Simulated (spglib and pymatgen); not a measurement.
# Sr$_{2}$TlBr$_{5}$ in P2₁/c

Space group P2₁/c (No. 14); a = 9.361 Å, b = 8.352 Å, c = 13.400 Å, α = γ = 90.00°, β = 90.11°

| atom | site | symmetry | x | y | z |
|---|---|---|---|---|---|
| Sr | 4e | 1 | 0.0012 | 0.4748 | 0.1784 |
| Sr | 4e | 1 | 0.2499 | 0.4294 | 0.4944 |
| Tl | 4e | 1 | 0.5058 | 0.4681 | 0.1708 |
| Br | 4e | 1 | 0.5363 | 0.3346 | 0.4067 |
| Br | 4e | 1 | 0.7805 | 0.1676 | 0.1834 |
| Br | 4e | 1 | 0.2298 | 0.1919 | 0.2173 |
| Br | 4e | 1 | 0.2193 | 0.0447 | 0.4976 |
| Br | 4e | 1 | 0.0405 | 0.8375 | 0.0992 |

### Question
Do the factor-group analysis of the Γ-point phonons.

### Answer
Point group 2/m, 32 atoms in the primitive cell, 96 modes. Γ = 24Ag + 24Bg + 24Au + 24Bu. Acoustic: Au + 2Bu. IR active: 23Au + 22Bu. Raman active: 24Ag + 24Bg. Silent: none. (Labels as in phonopy's character tables, standard setting.)

Coordinates from mp-1208773 of the Materials Project (computed, not measured). By spglib and pymatgen, symprec 0.01 Å.
